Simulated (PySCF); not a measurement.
Gas-phase reaction: 2 InBr₃ + 6 Cl = 2 InCl₃ + 3 Br₂

Method: PySCF energies plus ideal-gas RRHO corrections (1 bar). † marks an energy on the PBE0/def2-TZVP geometry and frequencies; other levels use their own. MP2 and CCSD(T) freeze the core. Open shells (unrestricted): Cl (multiplicity 2); the rest are closed-shell singlets. Spin-orbit splitting is ignored; it lowers the true energy and changes the entropy of Cl. In: scalar-relativistic def2 core potential, no spin-orbit coupling. Br: all electrons, no relativistic terms. MP2 isn't extrapolated to the basis-set limit. CCSD(T) isn't extrapolated to the basis-set limit.

BLYP/def2-TZVP† gives ΔH°(298 K) = -851 kJ.

Task: What do CCSD(T)/def2-TZVPP†, MP2/def2-SVP†, PBE/def2-SVP give?

Result: CCSD(T)/def2-TZVPP†: -785 kJ; MP2/def2-SVP†: -687 kJ; PBE/def2-SVP: -925 kJ. For scale, ΔH°(298 K) is -851 kJ at this level, -881 kJ at ωB97M-V/def2-TZVP†, and runs from -1143 to -365 kJ over the 18 levels computed.
